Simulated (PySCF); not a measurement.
Gas-phase reaction: 4 SiH2Cl + 2 HCl + SiCl4 = 5 SiH2Cl2

Method: PySCF energies plus ideal-gas RRHO corrections (1 bar). † marks an energy on the PBE0/def2-TZVP geometry and frequencies; other levels use their own. Open shells (unrestricted): SiH2Cl (multiplicity 2); the rest are closed-shell singlets. SiH2Cl: computed as isolated molecules; such fragments, hydroxides, amides, oligomers or adducts are transient or little studied in the gas.

PBE0/def2-QZVP† gives ΔH°(298 K) = -787 kJ.

What do PBE/def2-TZVP†, PBE0/def2-TZVP, r2SCAN/def2-TZVP† give?

PBE/def2-TZVP†: -770 kJ; PBE0/def2-TZVP: -793 kJ; r2SCAN/def2-TZVP†: -787 kJ. For scale, ΔH°(298 K) is -787 kJ at this level, -858 kJ at ωB97M-V/def2-TZVP†, and runs from -992 to -709 kJ over the 20 levels computed.
